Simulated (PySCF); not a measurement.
C3H11BO3Si, SMILES O[Si](OB(C)C)(C)O, GFN2-xTB optimised geometry.

```
19

Si    -0.24    -1.73     0.03
C     -0.18    -2.30     1.84
O      1.01    -2.30    -0.84
O     -1.58    -2.27    -0.73
O     -0.26    -0.12     0.01
B      0.42     1.03     0.00
C      2.01     1.03     0.00
C     -0.39     2.40     0.00
H     -0.91    -1.78     2.46
H     -0.37    -3.36     1.93
H      0.80    -2.11     2.28
H      0.92    -3.13    -1.29
H     -2.44    -1.92    -0.50
H      2.38     1.15     1.02
H      2.44     1.84    -0.58
H      2.41     0.09    -0.37
H     -1.44     2.27     0.28
H      0.05     3.13     0.67
H     -0.37     2.84    -1.00
```

Density from PBE0/def2-SVP in PySCF at that geometry.

Minimum of the electron density along straight lines between bonded atoms, close to the bond critical point (lines longer than 1.1 times the sum of covalent radii, or with two minima, are not listed):

```tsv
bond	length / Å	ρ at the minimum / e bohr⁻³	∇²ρ there / e bohr⁻⁵	position (fraction from the first atom)
Si1–C2	1.899	0.115	0.32	0.38
Si1–O3	1.626	0.132	1.09	0.41
Si1–O4	1.634	0.129	1.05	0.41
Si1–O5	1.616	0.129	1.12	0.41
O5–B6	1.332	0.207	1.28	0.67
B6–C7	1.590	0.178	-0.19	0.32
B6–C8	1.593	0.177	-0.19	0.32
C2–H9	1.086	0.271	-0.96	0.62
C2–H10	1.086	0.271	-0.97	0.62
C2–H11	1.085	0.272	-0.97	0.62
O3–H12	0.953	0.355	-2.47	0.82
O4–H13	0.952	0.357	-2.49	0.82
C7–H14	1.089	0.266	-0.92	0.62
C7–H15	1.087	0.271	-0.96	0.62
C7–H16	1.086	0.273	-0.98	0.62
C8–H17	1.087	0.272	-0.97	0.62
C8–H18	1.087	0.270	-0.95	0.62
C8–H19	1.089	0.267	-0.93	0.62
```
